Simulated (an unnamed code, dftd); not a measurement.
Reaction: CH4N2S (SMILES C(N)(=S)N) + H+ → CH5N2S+ (SMILES NC([NH3+])=S) (another site lies 22 kcal/mol lower at wB97M-V/def2-TZVPD, the unnamed code)
Each species at its own B3LYP-D3(BJ)/def2-TZVP minimum (unnamed code), one conformer.

Wanted: proton affinity (electronic), positive where energy is released, in kJ/mol. UHF or UKS for unpaired electrons; spin-orbit terms are left out. Cores are frozen in correlated methods. Rows without X2C or -DK are non-relativistic. CBS(X,Y): correlation extrapolated as X^-3, Hartree-Fock from the larger set. A bracket is a step between two methods taken in the basis named. The functionals are non-relativistic, so their misses hold any scalar relativity. Double hybrids freeze cores in their MP2 part. '+ core + X2C': CCSD(T) terms for core correlation (cc-pwCVTZ, 1s frozen past Ne) and scalar relativity (cc-pVTZ-DK).

```csv
level,program,proton affinity (kJ/mol),difference against the last row
HF/cc-pV(D+d)Z,unnamed code,826.4,-9.5
PBE-D3(BJ)/def2-TZVPD,unnamed code + dftd3,838.3,2.4
PBE-D4/def2-TZVPD,unnamed code + dftd4,835.7,-0.2
r2SCAN-D3(BJ)/def2-TZVPD,unnamed code + dftd3,835.8,-0.1
r2SCAN-D4/def2-TZVPD,unnamed code + dftd4,835.1,-0.8
PBE0-D3(BJ)/def2-TZVPD,unnamed code + dftd3,835.1,-0.8
r2SCANh-D4/def2-TZVPD,unnamed code + dftd4,832.8,-3.1
r2SCANh/def2-TZVPD,unnamed code,832.8,-3.1
B2PLYP-D4/def2-TZVPD,unnamed code + dftd4,830.5,-5.4
B2GP-PLYP-D4/def2-TZVPD,unnamed code + dftd4,829.2,-6.7
CCSD(T)/cc-pV(T+d)Z,unnamed code,850.1,14.2
CCSDT(Q)/cc-pV(D+d)Z,unnamed code,871.4,35.5
"CCSD(T)/CBS(cc-pV(T+d)Z,cc-pV(Q+d)Z) + [CCSDT(Q) - CCSD(T)]/cc-pV(D+d)Z + core + X2C",unnamed code,835.9,0.0
```
